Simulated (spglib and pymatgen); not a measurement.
**Sr21In8Pb7 in Fm-3m**

```cif
data_In32Pb28Sr84
_chemical_formula_sum 'Sr84 In32 Pb28'
_space_group_name_H-M_alt 'Fm-3m'
_space_group_IT_number 225
_space_group_name_Hall '-F 4 2 3'
_cell_length_a 17.69900
_cell_length_b 17.69900
_cell_length_c 17.69900
_cell_angle_alpha 90.000
_cell_angle_beta 90.000
_cell_angle_gamma 90.000
loop_
_atom_site_label
_atom_site_type_symbol
_atom_site_symmetry_multiplicity
_atom_site_Wyckoff_symbol
_atom_site_fract_x
_atom_site_fract_y
_atom_site_fract_z
_atom_site_occupancy
Sr1 Sr 32 f 0.37232 0.37232 0.37232 1
Sr2 Sr 48 h 0.00000 0.15891 0.15891 1
Sr3 Sr 4 b 0.50000 0.50000 0.50000 1
In1 In 32 f 0.18906 0.18906 0.18906 1
Pb1 Pb 24 e 0.00000 0.00000 0.28734 1
Pb2 Pb 4 a 0.00000 0.00000 0.00000 1
```

Q: Do the factor-group analysis of the Γ-point phonons.

A: Point group m-3m, 36 atoms in the primitive cell, 108 modes. Γ = 4A1g + A2g + 5Eg + 5T1g + 7T2g + 3A2u + 3Eu + 11T1u + 5T2u. Acoustic: T1u. IR active: 10T1u. Raman active: 4A1g + 5Eg + 7T2g. Silent: A2g + 5T1g + 3A2u + 3Eu + 5T2u. (Labels as in phonopy's character tables, standard setting.)

Coordinates from mp-642281 of the Materials Project (computed, not measured). (spglib and pymatgen; tolerance 0.01 Å.)
